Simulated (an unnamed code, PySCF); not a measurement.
Nb(S)(Cl)2(Me) (CH3Cl2NbS), SMILES [CH3][Nb](=[S])([Cl])[Cl], multiplicity 1.

Geometry: B3LYP-D3(BJ)/def2-SVP. The multiplicity is an assumed one; no other spin state was optimised. The structure was generated by enumeration; whether it is a known compound was not checked. The def2 effective core potentials stand for the cores of Nb; spin–orbit coupling is left out.

Vertical ionisation energy (IE) and electron affinity (EA) in eV. Rows of orbital energies are one-electron estimates. Where ΔSCF, EOM or ADC give a negative EA the extra electron is unbound and the value depends on the basis.

```tsv
level	IE	EA
−ε(HOMO), −ε(LUMO), PBE0/def2-TZVP (PySCF)	8.15	3.15
−ε(HOMO), −ε(LUMO), PBE/def2-TZVP (PySCF)	7.00	3.93
ΔSCF, CAM-B3LYP/def2-SVPD (unnamed code), final states of multiplicity 2 and 2	10.08	1.91
ΔSCF, PBE/def2-SVPD (unnamed code), final states of multiplicity 2 and 2	9.83	1.44
```

Question: What vertical singlet–triplet gap does ΔSCF give with CAM-B3LYP/def2-SVPD (unnamed code) and with PBE/def2-SVPD (unnamed code)? (Estimate from the structure and the level; the computed values follow.)

Answer: 2.77 and 3.13 eV (triplet above singlet where positive).
